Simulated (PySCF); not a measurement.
Gas-phase reaction: MoO₃ + 2 F₂ → MoOF₄ + O₂

Computed with PySCF and rigid-rotor harmonic-oscillator thermochemistry at 1 bar. S°(298 K) at PBE0/def2-TZVP differs from the NASA 1993 table for MoO₃ (+7 J/mol/K); whether the harmonic model or the table's entry is off was not settled. † marks an energy on the PBE0/def2-TZVP geometry and frequencies. CCSD(T) freezes the core. Open shells (unrestricted): O₂ (multiplicity 3); the rest are closed-shell singlets. Mo: scalar-relativistic def2 core potential, no spin-orbit coupling. CCSD(T) isn't extrapolated to the basis-set limit; its ΔH°(298 K) is -978.8 kJ in def2-SVP and -967.2 kJ in def2-TZVPP. The harmonic model lacks anharmonicity and excited electronic states, which grow with temperature; levels with a mode under 35 cm⁻¹ are left out. Strong static correlation: MoO₃. Soft modes under 120 cm⁻¹ make the harmonic entropy rough for MoOF₄. Warning, large T1 diagnostic: MoO₃, MoOF₄ (CCSD(T)/def2-SVP†).

ΔH° and ΔS° at 298 K: BLYP/def2-TZVP† -961 kJ, -147 J/K; CCSD(T)/def2-SVP† -979 kJ, -147 J/K; PBE0/def2-QZVP† -1038 kJ, -147 J/K; r2SCAN/def2-TZVP† -1046 kJ, -147 J/K.

Q: With the heat capacities included, give log10 K (1 bar) at 500, 1000, 1400, 1800, 2500 K from BLYP/def2-TZVP†, CCSD(T)/def2-SVP†, PBE0/def2-QZVP†, r2SCAN/def2-TZVP†.

A: 
```
T (K)  BLYP/def2-TZVP†  CCSD(T)/def2-SVP†  PBE0/def2-QZVP†  r2SCAN/def2-TZVP†
-----  ---------------  -----------------  ---------------  -----------------
500               92.7               94.6            100.9              101.6
1000              42.8               43.7             46.9               47.2
1400              28.6               29.3             31.5               31.8
1800              20.8               21.3             23.0               23.2
2500              13.1               13.5             14.8               14.9
```
